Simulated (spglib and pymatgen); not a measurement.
# YHSe structure problem

A powder of YHSe is hexagonal.

Simulated powder pattern, Cu Kα, λ = 1.54184 Å (kinematic, ideal powder, no thermal factors, no anomalous dispersion; the 18 strongest lines at most, above 1 %, up to 2θ = 90°):

| 2θ (°) | I/Imax (%) |
|---|---|
| 26.80 | 34 |
| 35.41 | 100 |
| 46.38 | 10 |
| 47.33 | 29 |
| 54.38 | 9.4 |
| 55.23 | 4.5 |
| 60.48 | 21 |
| 68.43 | 19 |
| 74.92 | 3.6 |
| 75.64 | 3.6 |
| 78.77 | 9.6 |
| 80.18 | 18 |
| 88.10 | 5.0 |

### Question
Assign Miller indices and find the cell.

### Answer
Centring P, a = b = 3.8409 Å, c = 3.9156 Å, α = β = 90.00°, γ = 120.00°. Lines: 26.80° (1 0 -1 0), 35.41° (1 0 -1 1), 46.38° (0002), 47.33° (1 1 -2 0), 54.38° (1 0 -1 2), 55.23° (2 0 -2 0), 60.48° (2 0 -2 1), 68.43° (1 1 -2 2), 74.92° (2 0 -2 2), 75.64° (2 1 -3 0), 78.77° (1 0 -1 3), 80.18° (2 1 -3 1), 88.10° (3 0 -3 0). The structure behind the pattern has space group P-6m2 (No. 187); the lines alone need not fix it.

The structure is the DFT-relaxed one (GGA, GGA+U or r2SCAN) of Materials Project entry mp-28797. (spglib and pymatgen; tolerance 0.01 Å.)
